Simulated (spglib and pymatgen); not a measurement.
Space group Cm (No. 8); a = 12.628 Å, b = 3.149 Å, c = 5.281 Å, α = γ = 90.00°, β = 95.21°

```
atom  site  symmetry       x       y       z
----  ----  --------  ------  ------  ------
K       2a         m  0.2524  0.0000  0.4183
Ni      2a         m  0.0031  0.5000  0.5023
Sb      2a         m  0.4991  0.5000  0.9972
O       2a         m  0.4194  0.5000  0.3009
O       2a         m  0.4139  0.0000  0.8233
O       2a         m  0.0866  0.5000  0.1765
O       2a         m  0.0811  0.0000  0.6998
```

**Question.** List all atoms of the conventional cell.

**Answer.** 14 atoms, in fractional coordinates:

| atom | x | y | z |
|---|---|---|---|
| K | 0.2524 | 0.0000 | 0.4183 |
| K | 0.7524 | 0.5000 | 0.4183 |
| Ni | 0.0031 | 0.5000 | 0.5023 |
| Ni | 0.5031 | 0.0000 | 0.5023 |
| Sb | 0.4991 | 0.5000 | 0.9972 |
| Sb | 0.9991 | 0.0000 | 0.9972 |
| O | 0.4194 | 0.5000 | 0.3009 |
| O | 0.9194 | 0.0000 | 0.3009 |
| O | 0.4139 | 0.0000 | 0.8233 |
| O | 0.9139 | 0.5000 | 0.8233 |
| O | 0.0866 | 0.5000 | 0.1765 |
| O | 0.5866 | 0.0000 | 0.1765 |
| O | 0.0811 | 0.0000 | 0.6998 |
| O | 0.5811 | 0.5000 | 0.6998 |

Coordinates from mp-1223391 of the Materials Project (computed, not measured). Analysis: spglib and pymatgen, 0.01 Å.
